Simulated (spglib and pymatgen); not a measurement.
# InAgSnS4 in Imma

Space group Imma (No. 74); a = 7.718 Å, b = 7.758 Å, c = 10.931 Å, α = 90.00°, β = 90.00°, γ = 90.00°

```tsv
atom	site	symmetry	x	y	z
In	4b	2/m..	0.0000	0.0000	0.5000
Ag	4e	mm2	0.0000	0.7500	0.1216
Sn	4c	.2/m.	0.2500	0.2500	0.2500
S	8h	m..	0.0000	0.0195	0.2548
S	8i	.m.	0.2672	0.2500	0.0133
```

Task: Generate every atomic position in the conventional cell.

Result: 28 atoms, in fractional coordinates:

```csv
atom,x,y,z
In,0.0000,0.0000,0.5000
In,0.0000,0.5000,0.5000
In,0.5000,0.0000,0.0000
In,0.5000,0.5000,0.0000
Ag,0.0000,0.2500,0.8784
Ag,0.0000,0.7500,0.1216
Ag,0.5000,0.2500,0.6216
Ag,0.5000,0.7500,0.3784
Sn,0.2500,0.2500,0.2500
Sn,0.2500,0.7500,0.7500
Sn,0.7500,0.2500,0.2500
Sn,0.7500,0.7500,0.7500
S,0.0000,0.0195,0.2548
S,0.0000,0.4805,0.2548
S,0.0000,0.5195,0.7452
S,0.0000,0.9805,0.7452
S,0.5000,0.0195,0.2452
S,0.5000,0.4805,0.2452
S,0.5000,0.5195,0.7548
S,0.5000,0.9805,0.7548
S,0.2328,0.2500,0.4867
S,0.2328,0.7500,0.5133
S,0.2672,0.2500,0.0133
S,0.2672,0.7500,0.9867
S,0.7328,0.2500,0.0133
S,0.7328,0.7500,0.9867
S,0.7672,0.2500,0.4867
S,0.7672,0.7500,0.5133
```

Structure: Materials Project mp-1224048, relaxed with DFT. By spglib and pymatgen, symprec 0.01 Å.
